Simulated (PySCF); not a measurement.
Gas-phase reaction: 3 SiH₃Br → 3 HBr + c-Si₃H₆

Computed with PySCF and rigid-rotor harmonic-oscillator thermochemistry at 1 bar. † marks an energy on the PBE0/def2-TZVP geometry and frequencies. CCSD(T) freezes the core. All species are closed-shell singlets. Br: all electrons, no relativistic terms. c-Si₃H₆: computed as isolated molecules; such fragments, hydroxides, amides, oligomers or adducts are transient or little studied in the gas. CCSD(T) isn't extrapolated to the basis-set limit.

LDA/def2-TZVP† gives ΔH°(298 K) = 342 kJ.

### Question
What do M06-2X/def2-TZVP†, CCSD(T)/def2-SVP†, HF/def2-TZVP† give?

### Answer
M06-2X/def2-TZVP†: 417 kJ; CCSD(T)/def2-SVP†: 359 kJ; HF/def2-TZVP†: 458 kJ. For scale, ΔH°(298 K) is 342 kJ at this level, 404 kJ at ωB97M-V/def2-TZVP†, and runs from 328 to 689 kJ over the 20 levels computed.
